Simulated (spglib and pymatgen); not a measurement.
# Mn$_{3}$GeC in Pm-3m

Space group Pm-3m (No. 221); a = 3.7934 Å, b = 3.7934 Å, c = 3.7934 Å, α = 90.00°, β = 90.00°, γ = 90.00°

| atom | site | symmetry | x | y | z |
|---|---|---|---|---|---|
| Mn | 3c | 4/mm.m | 0.0000 | 0.5000 | 0.5000 |
| Ge | 1a | m-3m | 0.0000 | 0.0000 | 0.0000 |
| C | 1b | m-3m | 0.5000 | 0.5000 | 0.5000 |

### Question
Generate every atomic position in the conventional cell.

### Answer
5 atoms, in fractional coordinates:

| atom | x | y | z |
|---|---|---|---|
| Mn | 0.0000 | 0.5000 | 0.5000 |
| Mn | 0.5000 | 0.0000 | 0.5000 |
| Mn | 0.5000 | 0.5000 | 0.0000 |
| Ge | 0.0000 | 0.0000 | 0.0000 |
| C | 0.5000 | 0.5000 | 0.5000 |

The structure is the DFT-relaxed one (GGA, GGA+U or r2SCAN) of Materials Project entry mp-20180. Worked out with spglib and pymatgen to 0.01 Å.
